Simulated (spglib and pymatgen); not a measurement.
Ni17S18: a form to analyse

Space group R-3m, hexagonal axes (No. 166); a = b = 10.3015 Å, c = 15.4747 Å, α = β = 90.00°, γ = 120.00°

```tsv
atom	site	symmetry	x	y	z
Ni	6c	3m	0.0000	0.0000	0.1741
Ni	18g	.2	0.3222	0.3222	0.5000
Ni	6c	3m	0.0000	0.0000	0.3465
Ni	18f	.2	0.0000	0.3247	0.0000
Ni	3a	-3m	0.0000	0.0000	0.0000
S	18h	.m	0.2173	0.1086	0.0878
S	18h	.m	0.1114	0.2228	0.2536
S	18h	.m	0.2200	0.4400	0.0799
```

Primitive lattice vectors (Å):
```
 5.1508   2.9738   5.1582
-5.1508   2.9738   5.1582
 0.0000  -5.9476   5.1582
```

### Question
Compute the reciprocal basis b1, b2, b3 (a_i·b_j = 2π δ_ij).

### Answer
rows in 1/Å:
```
 0.6099   0.3521   0.4060
-0.6099   0.3521   0.4060
 0.0000  -0.7043   0.4060
```

Zone volume 0.5232 Å⁻³.

### Question
How many irreducible k-points remain of a Γ-centred 6×6×6 mesh, with time reversal?

### Answer
32 of 216.

### Question
Which high-symmetry points and path would a band plot use?

### Answer
This is not unique; one that fits is the path of Hinuma et al. (seekpath, lattice type hR1): Γ–T, T–H_2, H_0–L, L–Γ, Γ–S_0, S_2–F, F–Γ.

```tsv
point	k1	k2	k3
Γ	0.0000	0.0000	0.0000
T	0.5000	0.5000	0.5000
H_2	0.6118	0.3882	0.5000
H_0	0.5000	-0.3882	0.3882
L	0.5000	0.0000	0.0000
S_0	0.4441	-0.4441	0.0000
S_2	0.5559	0.0000	0.4441
F	0.5000	0.0000	0.5000
```

The structure is the DFT-relaxed one (GGA, GGA+U or r2SCAN) of Materials Project entry mp-28105. Analysis: spglib and pymatgen, 0.01 Å.
